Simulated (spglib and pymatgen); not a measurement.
Simulated powder pattern, Cu Kα1, λ = 1.54056 Å (kinematic, ideal powder, no thermal factors, no anomalous dispersion; the 14 strongest lines at most, above 1 %, up to 2θ = 90°):

| 2θ (°) | I/Imax (%) |
|---|---|
| 21.38 | 3.9 |
| 21.44 | 2.2 |
| 30.46 | 1.9 |
| 30.51 | 3.4 |
| 37.56 | 100 |
| 43.55 | 16 |
| 43.69 | 32 |
| 49.14 | 2.1 |
| 54.11 | 1.6 |
| 63.40 | 21 |
| 63.50 | 10 |
| 75.99 | 12 |
| 76.18 | 25 |
| 80.16 | 11 |

Task: Which structure gives this pattern?
A. CeSiPt3, P4mm (No. 99), a = b = 4.0768 Å, c = 5.4926 Å, α = β = γ = 90.00°
B. PdPtF6, R-3, hexagonal axes (No. 148), a = b = 5.0378 Å, c = 14.2430 Å, α = β = 90.00°, γ = 120.00°
C. CePd2Pt, P4/mmm (No. 123), a = b = 4.1402 Å, c = 4.1525 Å, α = β = γ = 90.00°
D. CeSiPt, I4₁md (No. 109), a = b = 4.1750 Å, c = 14.5871 Å, α = β = γ = 90.00°

Result: C, CePd2Pt, P4/mmm (No. 123), a = b = 4.1402 Å, c = 4.1525 Å, α = β = γ = 90.00°

Other candidates: CeSiPt, DFT-relaxed, Materials Project mp-1072580; CeSiPt3, DFT-relaxed, Materials Project mp-1207119; PdPtF6, DFT-relaxed, Materials Project mp-8547.

Structure: Materials Project mp-1226474, relaxed with DFT. (spglib and pymatgen; tolerance 0.01 Å.)
